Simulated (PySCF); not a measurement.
The group X on SiH2(OH)-X is varied. All species are isolated molecules in the gas phase. One relaxed conformer stands for each flexible species; it need not be the lowest. Strings in code marks are SMILES.

Calculation: B3LYP-D3(BJ)/def2-TZVP // PBE0-D4/def2-TZVP run with PySCF. All candidates: neutral, multiplicity 1. B3LYP has the VWN-RPA correlation part, as in Gaussian. Excitations are Tamm–Dancoff values on a coarser integration grid. The basis has no diffuse functions, so Rydberg states are missing or too high.

The HOMO is -7.94 eV and the T1 excitation (TDA) is 6.91 eV. The HOMO–LUMO gap is 8.21 eV.

Task: Which member has these values?
A) `CO[SiH2]O` (C–O–Si–O torsion -164°, O–Si–O–H torsion 56°)
B) `NC(=O)[SiH2]O` (O–C–Si–O torsion 0°, C–Si–O–H torsion 0°)
C) `C#C[SiH2]O`
D) `O[SiH2][SeH]` (H–O–Si–Se torsion 47°, O–Si–Se–H torsion -98°)

Result: A, `CO[SiH2]O` (C–O–Si–O torsion -164°, O–Si–O–H torsion 56°). The others give `C#C[SiH2]O`: -8.06 eV, 4.96 eV, 7.26 eV; `NC(=O)[SiH2]O` (O–C–Si–O torsion 0°, C–Si–O–H torsion 0°): -7.21 eV, 4.35 eV, 6.62 eV; `O[SiH2][SeH]` (H–O–Si–Se torsion 47°, O–Si–Se–H torsion -98°): -7.02 eV, 4.94 eV, 6.61 eV
